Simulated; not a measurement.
# TaAs: a form to analyse

```
CELL_PARAMETERS angstrom
      0.00000     2.61881     2.61881
      2.61881     0.00000     2.61881
      2.61881     2.61881     0.00000
ATOMIC_POSITIONS crystal
  As 0.00000 0.00000 0.00000
  Ta 0.50000 0.50000 0.50000
```

Task: Determine the space group and list the independent atoms.

Result: Cubic, point group m-3m, Pearson symbol cF8, rock salt structure; the primitive cell holds 2 atoms. Sites, in one of the equivalent choices of origin:

Space group Fm-3m (No. 225); a = b = c = 5.2376 Å, α = β = γ = 90.00°

```tsv
atom	site	symmetry	x	y	z
As	4a	m-3m	0.0000	0.0000	0.0000
Ta	4b	m-3m	0.5000	0.5000	0.5000
```

The structure was relaxed: r2SCAN, not spin-polarised, no dispersion term. These elements were put into this structure type; it need not be a real phase. Worked out with spglib and pymatgen to 0.01 Å.
